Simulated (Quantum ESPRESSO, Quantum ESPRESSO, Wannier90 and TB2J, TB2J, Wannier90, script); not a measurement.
**MnGa: do exchange couplings predict the energies of magnetic orders?**

Aim: exchange couplings of MnGa from a Wannier model, and a test of them on the energies of other orders.

Program: Quantum ESPRESSO, Wannier90 and TB2J. Level of theory: PBE, plane waves, collinear spins. Results are calculated unless marked as measured.

## Step 1: Starting point

Symmetry: P-6m2, No. 187, hexagonal system. The conventional cell has a = 2.747 Å, b = 2.747 Å, c = 4.119 Å, α = 90.00°, β = 90.00°, γ = 120.00°. Mn has 6 Ga at 2.60 Å and 6 Mn at 2.75 Å nearest. Nearest to Ga lie 6 Mn at 2.60 Å and 6 Ga at 2.75 Å. Farther neighbours are not listed.

The cell is taken from the Materials Project. The cell comes from a database of computed structures and need not be a phase that has been made.

## Step 2: The magnetic state

Isotropic couplings come from the two spin channels of a collinear state, so this run has no spin–orbit coupling. It also sets the energy scale for the windows.

Starting order: parallel moments.

Contents of scf.in:

```
&control
  calculation = 'scf', prefix = 'w', outdir = './tmp', pseudo_dir = './pseudo'
/
&system
  ibrav = 0, nat = 2, ntyp = 2
  ecutwfc = 82
  occupations = 'smearing', smearing = 'fd', degauss = 0.003675
  nbnd = 25
  nspin = 2
  starting_magnetization(1) = 0.350
/
&electrons
  conv_thr = 1e-09, mixing_beta = 0.4, mixing_mode = 'plain', electron_maxstep = 100
/
CELL_PARAMETERS angstrom
 2.74740430 0.00000000 0.00000000
 -1.37370215 2.37932191 0.00000000
 0.00000000 0.00000000 4.11883800
ATOMIC_SPECIES
 Mn 1.0 Mn.upf
 Ga 1.0 Ga.upf
ATOMIC_POSITIONS crystal
 Mn 0.00000000 0.00000000 0.00000000
 Ga 0.33333333 0.66666667 0.50000000
K_POINTS automatic
 9 9 5 0 0 0
```

Launch:

```sh
$ OMP_NUM_THREADS=1 mpirun -n 4 pw.x -nk 4 -in scf.in > scf.out
```

Numbers of over 12 decimals in the logs are rounded to 6 here.

What it wrote:

```text
[excerpt: banner, timings and solver notes left out]
Program PWSCF v.7.5 starts
     bravais-lattice index     =            0
     lattice parameter (alat)  =       5.1918  a.u.
     unit-cell volume          =     181.6967 (a.u.)^3
     number of atoms/cell      =            2
     number of atomic types    =            2
     number of electrons       =        28.00
     number of Kohn-Sham states=           25
     kinetic-energy cutoff     =      82.0000  Ry
     charge density cutoff     =     328.0000  Ry
     scf convergence threshold =      1.0E-09
     mixing beta               =       0.4000
     number of iterations used =            8  plain     mixing
     Exchange-correlation= PBE
                           (   1   4   3   4   0   0   0)
     celldm(1)=   5.191842  celldm(2)=   0.000000  celldm(3)=   0.000000
     celldm(4)=   0.000000  celldm(5)=   0.000000  celldm(6)=   0.000000
     crystal axes: (cart. coord. in units of alat)
               a(1) = (   1.000000   0.000000   0.000000 )
               a(2) = (  -0.500000   0.866025   0.000000 )
               a(3) = (   0.000000   0.000000   1.499174 )
     reciprocal axes: (cart. coord. in units 2 pi/alat)
               b(1) = (  1.000000  0.577350 -0.000000 )
               b(2) = (  0.000000  1.154701  0.000000 )
               b(3) = (  0.000000 -0.000000  0.667034 )
     PseudoPot. # 1 for Mn read from file:
     ./pseudo/Mn.upf
     Pseudo is Norm-conserving + core correction, Zval = 15.0
     Generated using ONCVPSP code by D. R. Hamann
     PseudoPot. # 2 for Ga read from file:
     ./pseudo/Ga.upf
     Pseudo is Norm-conserving + core correction, Zval = 13.0
     Generated using ONCVPSP code by D. R. Hamann
     atomic species   valence    mass     pseudopotential
     Mn               15.00     1.00000     Mn( 1.00)
     Ga               13.00     1.00000     Ga( 1.00)
     Starting magnetic structure
     atomic species   magnetization
     Mn              0.350
     Ga              0.000
     12 Sym. Ops. (no inversion) found
   Cartesian axes
     site n.     atom                  positions (alat units)
         1        Mn     tau(   1) = (   0.0000000   0.0000000   0.0000000  )
         2        Ga     tau(   2) = (  -0.0000000   0.5773503   0.7495872  )
     number of k points=    36  Fermi-Dirac smearing, width (Ry)=  0.0037
[... cut ...]
          k = 0.2222 0.5132 0.2668 (  2277 PWs)   bands (ev):
   -61.7899 -30.6014 -30.5196 -30.4186   1.0598   1.1235   1.2443   1.2967
     1.3849  11.2278  13.6746  14.2440  15.2840  15.6992  16.9807  18.8185
    19.8139  20.4788  22.4949  24.7829  30.5730  33.3342  35.4894  36.3681
    37.7597
          k = 0.3333 0.5774 0.0000 (  2262 PWs)   bands (ev):
   -61.7882 -30.5699 -30.5676 -30.4156   1.1691   1.1863   1.1943   1.2106
     1.3340  12.5064  13.2254  13.5233  15.0343  16.0043  17.5100  17.7431
    18.9929  24.3942  24.9333  25.4463  26.1192  27.5097  28.7850  40.5904
    41.1230
          k = 0.3333 0.5774 0.1334 (  2259 PWs)   bands (ev):
   -61.7882 -30.5698 -30.5676 -30.4160   1.1737   1.1782   1.1968   1.2114
     1.3400  12.5524  13.4901  13.6189  14.7709  15.7200  18.0906  18.2018
    18.4282  22.7007  23.7163  23.7958  28.4082  29.7768  31.1614  40.8298
    41.0967
          k = 0.3333 0.5774 0.2668 (  2277 PWs)   bands (ev):
   -61.7882 -30.5696 -30.5676 -30.4166   1.1670   1.1810   1.1989   1.2126
     1.3496  12.6451  13.4324  14.3939  14.6168  15.4374  17.0536  19.0754
    19.2185  20.9326  22.1213  22.8280  31.7017  33.4111  35.0997  37.3497
    37.9743
     the Fermi energy is    15.9082 ev
!    total energy              =    -370.78389259 Ry
     estimated scf accuracy    <          6.3E-10 Ry
     smearing contrib. (-TS)   =      -0.00105344 Ry
     internal energy E=F+TS    =    -370.78283915 Ry
     The total energy is F=E-TS. E is the sum of the following terms:
     one-electron contribution =    -126.72570416 Ry
     hartree contribution      =      86.65407552 Ry
     xc contribution           =     -78.54127415 Ry
     ewald contribution        =    -252.16993636 Ry
     total magnetization       =     2.10 Bohr mag/cell
     absolute magnetization    =     2.44 Bohr mag/cell
     convergence has been achieved in  17 iterations
     XML data file, charge density, pseudopotentials, collected wavefunctions
     Called by init_run:
     Called by electrons:
     Called by c_bands:
     Called by *egterg:
     Called by h_psi:
                                        0.00s GPU  (     999 calls)
     General routines
     Parallel routines
=------------------------------------------------------------------------------=
   JOB DONE.
=------------------------------------------------------------------------------=
=------------------------------------------------------------------------------=
   JOB DONE.
=------------------------------------------------------------------------------=
```

Wall time 19 s (4 MPI ranks of Arm Neoverse V2, shared host).

This step gave:

```
Fermi energy           : 15.91 eV
magnetization          : 2.1 μB
absolute magnetization : 2.44 μB
```

Spin moment in the sphere by atom:

```tsv
atom	spin moment in the sphere (μB)
Mn1	2.21
Ga2	-0.09
```

The run ends ferromagnetic, in the typed pattern.

## Step 3: States on the Wannier mesh

This interface needs every point of a uniform mesh, without symmetry, and many empty states for the outer window.

Contents of nscf.in:

```
&control
  calculation = 'nscf', prefix = 'w', outdir = './tmp', pseudo_dir = './pseudo', verbosity = 'low'
/
&system
  ibrav = 0, nat = 2, ntyp = 2
  ecutwfc = 82
  occupations = 'smearing', smearing = 'fd', degauss = 0.003675
  nbnd = 37
  nspin = 2
  starting_magnetization(1) = 0.350
  nosym = .true., noinv = .true.
/
&electrons
  conv_thr = 1e-09, mixing_beta = 0.4, mixing_mode = 'plain', electron_maxstep = 100, diago_full_acc = .true.
/
CELL_PARAMETERS angstrom
 2.74740430 0.00000000 0.00000000
 -1.37370215 2.37932191 0.00000000
 0.00000000 0.00000000 4.11883800
ATOMIC_SPECIES
 Mn 1.0 Mn.upf
 Ga 1.0 Ga.upf
ATOMIC_POSITIONS crystal
 Mn 0.00000000 0.00000000 0.00000000
 Ga 0.33333333 0.66666667 0.50000000
K_POINTS crystal
144
 0.0000000000 0.0000000000 0.0000000000 0.00694444
 0.0000000000 0.0000000000 0.2500000000 0.00694444
 0.0000000000 0.0000000000 0.5000000000 0.00694444
 ... (the rest of the uniform mesh)
```

Launch:

```sh
$ OMP_NUM_THREADS=1 mpirun -n 4 pw.x -nk 4 -in nscf.in > nscf.out
```

What it wrote:

```text
[excerpt: banner, timings and solver notes left out]
[banner, memory and clock lines left out]
     bravais-lattice index     =            0
     lattice parameter (alat)  =       5.1918  a.u.
     unit-cell volume          =     181.6967 (a.u.)^3
     number of atoms/cell      =            2
     number of atomic types    =            2
     number of electrons       =        28.00
     number of Kohn-Sham states=           37
     kinetic-energy cutoff     =      82.0000  Ry
     charge density cutoff     =     328.0000  Ry
[...]
new r_m :   0.3903 (alat units)  2.0263 (a.u.) for type    2
     The potential is recalculated from file :
     ./tmp/w.save/charge-density
     Starting wfcs are   19 randomized atomic wfcs +   18 random wfcs
     Band Structure Calculation
     End of band structure calculation
     Number of k-points >= 100: set verbosity='high' to print the bands.
     the Fermi energy is    15.9706 ev
     (compare with:    15.9082 eV, computed in scf)
     XML data file, pseudopotentials, collected wavefunctions
                                        0.00s GPU  (    2534 calls)
                                        0.00s GPU  (    2534 calls)
```

Run time: 50 s. Hardware: 4 MPI ranks.

## Step 4: The interface to Wannier90, spin up

Overlaps and projections are written for Wannier90; the same call with spin_component = 'down' serves the other channel.

Contents of pw2wan.in:

```
&inputpp
  outdir = './tmp', prefix = 'w', seedname = 'w_up'
  write_mmn = .true., write_amn = .true., spin_component = 'up'
/
```

Launch:

```sh
$ OMP_NUM_THREADS=1 mpirun -n 4 pw2wannier90.x -in pw2wan.in > pw2wannier90_up.out
```

What it wrote:

```text
[excerpt: banner, timings and solver notes left out]
[banner, memory and clock lines left out]
     Reading nscf_save data
     ./tmp/w.save/
     IMPORTANT: XC functional enforced from input :
     Exchange-correlation= PBE
                           (   1   4   3   4   0   0   0)
     Any further DFT definition will be discarded
     Please, verify this is what you really want
     Reading collected, re-writing distributed wavefunctions
      Spin CASE ( up )
  Wannier mode is: standalone
  -----------------
  *** Reading nnkp
  -----------------
[...]
[... cut ...]
   -0.000005    0.577353    0.749587  1  2  1    1.000000
   -0.000005    0.577353    0.749587  1  3  1    1.000000
  Reading data about k-point neighbours
  All neighbours are found
  Opening pp-files
  *** Compute  A projections
  Number of local k points =      288
  AMN calculated
  ---------------
  *** Compute  M
  ---------------
  Number of local k points =      288
  MMN calculated
  *** Orbital terms are not computed
  *** SHC terms are not computed
  ----------------
  *** Write bands
  ----------------
  *** Plot info is not printed
  *** Parity info is not printed
  ------------
  *** Stop pp
  ------------
     Internal routines:
     Internal routines:
```

Wall time 13 s (4 MPI ranks).

## Step 5: Another try

This run tests a mistake that is easy to make.

Contents of w_up.win:

```
num_wann = 13
num_bands = 28
exclude_bands = 1-9
dis_win_max = 53.14
dis_froz_max = 18.91
dis_num_iter = 200
dis_conv_tol = 1e-7
dis_mix_ratio = 0.8
num_iter = 0
conv_tol = 1e-6
conv_window = 4
num_print_cycles = 50
guiding_centres = true
write_hr = true
write_xyz = true
spinor = true
begin projections
f=0.000000,0.000000,0.000000:s;p;d
f=0.333333,0.666667,0.500000:s;p
end projections
begin unit_cell_cart
ang
 2.74740430 0.00000000 0.00000000
 -1.37370215 2.37932191 0.00000000
 0.00000000 0.00000000 4.11883800
end unit_cell_cart
begin atoms_frac
Mn 0.00000000 0.00000000 0.00000000
Ga 0.33333333 0.66666667 0.50000000
end atoms_frac
mp_grid = 6 6 4
begin kpoints
 0.0000000000 0.0000000000 0.0000000000
 0.0000000000 0.0000000000 0.2500000000
 0.0000000000 0.0000000000 0.5000000000
 ... (the rest of the uniform mesh)
end kpoints
```

Launch:

```sh
$ OMP_NUM_THREADS=1 wannier90.x w_up > wannier90_bad.out
```

What it wrote:

```text
[excerpt: banners, tables of k-points and intermediate centres left out]
The following section of file w_up.win contained unrecognised keywords
 spinor = true
 Exiting.......
 Unrecognised keyword(s) in input file, see also output file
 (rank: 0)
```

The run ended with an error.

The program's message: “Unrecognised keyword(s) in input file, see also output file”

A key was misspelt on purpose.

Wannier90 stops at any keyword that it doesn't know. The line has to be spelt as in its list of keywords or removed.

## Step 6: Wannier90, spin up

The subspace is chosen for smoothness across the zone with the frozen states kept; with no localisation steps the functions are the projections of the trial orbitals on that subspace.

w_up.win, as its differences from that of step 5:

```diff
@@ -15,3 +15,2 @@
 write_xyz = true
-spinor = true
 begin projections
```

Launch:

```sh
$ OMP_NUM_THREADS=1 mpirun -n 4 wannier90.x w_up > wannier90_up.out
```

What it wrote:

```text
[excerpt: banners, tables of k-points and intermediate centres left out]
                                    SYSTEM
                                    ------
                              Lattice Vectors (Ang)
                    a_1     2.747404   0.000000   0.000000
                    a_2    -1.373702   2.379322   0.000000
                    a_3     0.000000   0.000000   4.118838
                   Unit Cell Volume:      26.92468  (Ang^3)
                        Reciprocal-Space Vectors (Ang^-1)
                    b_1     2.286953   1.320373  -0.000000
[...]
 All done: wannier90 exiting
```

Wannier90's subspace iteration was stopped at its cap, which is common practice; the check of the interpolation is the first test of the model.

Numbers from this step:

| Quantity | Value |
| --- | --- |
| gauge-invariant spread | 9.978 Å² |
| diagonal spread | 0.01980 Å² |
| off-diagonal spread | 7.367 Å² |
| total spread | 17.36 Å² |

Interpolated by postw90 (geninterp) along a path through the zone, the model misses the run's bands near the Fermi energy by 14 meV r.m.s. (105 meV at most).

## Step 7: Wannier90, spin down

w_dn.win is the same file as w_up.win; the overlaps are those of the other spin channel.

Launch:

```sh
$ OMP_NUM_THREADS=1 mpirun -n 4 wannier90.x w_dn > wannier90_dn.out
```

What it wrote:

```text
[excerpt: banners, tables of k-points and intermediate centres left out]
                                    SYSTEM
                                    ------
                              Lattice Vectors (Ang)
                    a_1     2.747404   0.000000   0.000000
                    a_2    -1.373702   2.379322   0.000000
                    a_3     0.000000   0.000000   4.118838
                   Unit Cell Volume:      26.92468  (Ang^3)
                        Reciprocal-Space Vectors (Ang^-1)
                    b_1     2.286953   1.320373  -0.000000
[...]
 All done: wannier90 exiting
```

Wannier90's subspace iteration was stopped at its cap, which is common practice; the check of the interpolation is the first test of the model.

Read from the output:

| Quantity | Value |
| --- | --- |
| gauge-invariant spread | 10.18 Å² |
| diagonal spread | 0.01486 Å² |
| off-diagonal spread | 7.516 Å² |
| total spread | 17.71 Å² |

Interpolated by postw90 (geninterp) along a path through the zone, the model misses the run's bands near the Fermi energy by 6.1 meV r.m.s. (42 meV at most).

## Step 8: Couplings by TB2J, mesh 9×9×7

TB2J builds Green's functions from the two spin models and rotates the on-site exchange splitting of each magnetic atom.

Launch:

```sh
$ OMP_NUM_THREADS=1 wann2J.py --posfile POSCAR --efermi 15.9082 --kmesh 9 9 7 --elements Mn --prefix_up w_up --prefix_down w_dn --emin -12.5 --nz 60 --rcut 8 --np 1 --output_path TB2J_results > tb2j.out
```

What it wrote:

```text
TB2J version 0.9.22
Copyright (C) 2018-2026  TB2J group.
This software is distributed with the 2-Clause BSD License, without any warranty. For more details, see the LICENSE file delivered with this software.
Reading atomic structure from file ./POSCAR.
Reading Wannier90 hamiltonian: spin up.
Reading Wannier90 hamiltonian: spin down.
Starting to calculate exchange.
Using CPU for calculation.
starting to prepare eigenvalues and eigenvectors for 567 k-points...
Finished preparing eigenvalues and eigenvectors.
starting to prepare eigenvalues and eigenvectors for 567 k-points...
Finished preparing eigenvalues and eigenvectors.
A gap is found at -12.117429, set emin to it.
Green's function Calculation started.
All calculation finished. The results are in TB2J_results directory.
```

The first shells (meV; mean, least and largest); the sums below use all pairs:

```tsv
pair	distance (Å)	pairs	mean	least	largest
Mn-Mn	2.747	6	-12.3	-12.3	-12.2
Mn-Mn	4.119	2	5.82	5.82	5.82
Mn-Mn	4.759	6	3.44	3.43	3.48
Mn-Mn	4.951	12	-2.05	-2.07	-2.02
Mn-Mn	5.495	6	-5.85	-5.94	-5.80
Mn-Mn	6.294	12	1.48	1.45	1.51
Mn-Mn	6.867	12	-1.41	-1.41	-1.41
```

A run on the coarser mesh 7×7×5 gave -8.93 meV for the first shell, so the couplings aren't converged in the mesh.

(Continued in part 2 of 2.)

[Logs and program files are shortened in this print: banners, set-up blocks, solver, clock and traceback lines can be left out without a mark of their own.]

[Logs are printed without paths, hosts, clocks, repeated set-up lines and the standing remarks that a program may print on its own settings, such as how far it seeks lower states.]

[Hosts, paths, dates, database ids (printed as entryN), source tags and the programs' standing remarks are cut or masked in the printed files.]

[Where a cell is said to come from a database of computed structures, the database is the Materials Project.]

[Lattice constants of own cells that a recipe calls measured were typed without a cited source.]
